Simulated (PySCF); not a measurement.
Gas-phase reaction: 2 CH3SiH2 + 3 CHF2 ⇌ 2 SiH3F + 2 CF2 + C3H7 (i-propyl)

Method: PySCF energies (xtb for GFN2) plus ideal-gas RRHO corrections (1 bar). † marks an energy on the PBE0/def2-TZVP geometry and frequencies; other levels use their own. Open shells (unrestricted): CH3SiH2 (multiplicity 2), CHF2 (multiplicity 2), C3H7 (i-propyl) (multiplicity 2); the rest are closed-shell singlets. GFN2 has no spin-polarisation term. CH3SiH2, CHF2: computed as isolated molecules; such fragments, hydroxides, amides, oligomers or adducts are transient or little studied in the gas. The harmonic model lacks anharmonicity and excited electronic states, which grow with temperature; levels with a mode under 35 cm⁻¹ are left out. Internal rotation in CH3SiH2, C3H7 (i-propyl) is treated as a harmonic vibration of one conformer, which makes the entropy rough.

```
level               ΔE electronic, kJ  ΔH°(298 K), kJ  ΔS°(298 K), J/K  ΔG°(600 K), kJ
------------------  -----------------  --------------  ---------------  --------------
BLYP/def2-TZVP†                  -506            -515              -52            -484
GFN2-xTB                         -624            -631              -47            -602
PBE0/def2-QZVP†                  -453            -462              -52            -431
PBE0/def2-SVP†                   -399            -408              -52            -377
PBE0/def2-TZVP                   -452            -461              -52            -429
r2SCAN/def2-TZVP†                -451            -460              -52            -428
LDA/def2-TZVP†                   -468            -477              -52            -446
ωB97M-V/def2-TZVP†               -565            -574              -52            -543
ωB97X-V/def2-TZVP†               -533            -542              -52            -511
```
ΔH° is lowest at GFN2-xTB and highest at PBE0/def2-SVP†. No reference value is set beside these.
